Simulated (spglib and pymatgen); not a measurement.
A powder of HfTiW₄ is cubic.

Simulated powder pattern, Fe Kα, λ = 1.93735 Å (kinematic, ideal powder, no thermal factors, no anomalous dispersion; the 18 strongest lines at most, above 1 %, up to 2θ = 90°):

```csv
2θ (°),I/Imax (%)
25.64,33
29.69,5.7
42.49,14
50.29,100
52.69,57
61.65,13
67.89,8.1
69.91,2.6
77.74,5.3
83.46,35
```

Task: Index the lines and give the lattice centring and cell parameters.

Result: With 1/d² = (h² + k² + l²)/a², the values of sin²θ stand in the ratios 3 : 4 : 8 : 11 : 12 : 16 : 19 : 20 : 24 : 27. Centring F, a = b = c = 7.5616 Å, α = β = γ = 90.00°. Lines: 25.64° (111), 29.69° (200), 42.49° (220), 50.29° (311), 52.69° (222), 61.65° (400), 67.89° (331), 69.91° (420), 77.74° (422), 83.46° (511)+(333). The structure behind the pattern has space group F-43m (No. 216); the lines alone need not fix it.

Structure: Materials Project mp-1224182, relaxed with DFT. Analysis: spglib and pymatgen, 0.01 Å.
